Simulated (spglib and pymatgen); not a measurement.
Ti$_{3}$Sb: one structure

Ti3Sb: cubic, a = 5.2310 Å, b = 5.2310 Å, c = 5.2310 Å, α = 90.00°, β = 90.00°, γ = 90.00°.

**Question.** Compute d for (0 -1 2) and (1 3 -2) and their interplanar angle.

**Answer.** d(0 -1 2) = 2.339 Å, d(1 3 -2) = 1.398 Å, angle between normals 146.8°; both lie in the zone [-4 2 1].

**Question.** Give the spacings of the planes (233) and (3 -1 -2) and the angle between them.

**Answer.** d(233) = 1.115 Å, d(3 -1 -2) = 1.398 Å, angle between normals 99.8°; both lie in the zone [-3 13 -11].

**Question.** Compute d for (3 1 -2) and (023) and their interplanar angle.

**Answer.** d(3 1 -2) = 1.398 Å, d(023) = 1.451 Å, angle between normals 107.2°; both lie in the zone [7 -9 6].

Coordinates from mp-1412 of the Materials Project (computed, not measured). Worked out with spglib and pymatgen to 0.01 Å.
